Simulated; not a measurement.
A run for the program: R-CCSD(T)/cc-pV(T+d)Z on CH6O2Si (SMILES CO[SiH2]O), a point of a torsion scan. Files ending in .json are basis or fitting sets from the Basis Set Exchange.

Input for the program:
```yaml
crystal:
  periodic: [false, false, false]
  atoms:
    - {symbol: C, position_ang: [1.48495264, -0.26100211, 0.13492974]}
    - {symbol: O, position_ang: [0.79081328, 0.94763810, 0.06429435]}
    - {symbol: Si, position_ang: [-0.38746028, 1.39974217, -0.93852573]}
    - {symbol: O, position_ang: [0.13361714, 1.18876861, -2.46956395]}
    - {symbol: H, position_ang: [2.00504057, -0.46350994, -0.80398401]}
    - {symbol: H, position_ang: [2.21624191, -0.18131618, 0.94099851]}
    - {symbol: H, position_ang: [0.80545440, -1.09018714, 0.34774414]}
    - {symbol: H, position_ang: [-1.60766865, 0.60643445, -0.76613967]}
    - {symbol: H, position_ang: [-0.51570660, 2.79830655, -0.57083757]}
    - {symbol: H, position_ang: [-0.40266733, 1.43224775, -3.21702368]}
basis:
  gaussian:
    orbitals: cc-pV_T+d_Z.json
magnetization: {spin_polarized: false}
correlation: {method: ccsd_t, electrons: outside_noble_gas}
scf: {lower_state_search: off}
```

Question: What total energy does the run end on?

Answer: -481.0350 hartree (reference determinant -480.1983, T1 diagnostic 0.011).

Question: How many basis functions does it have, and what does it roughly cost on one machine?

Answer: 213 functions; very roughly 2.4 core-minutes.
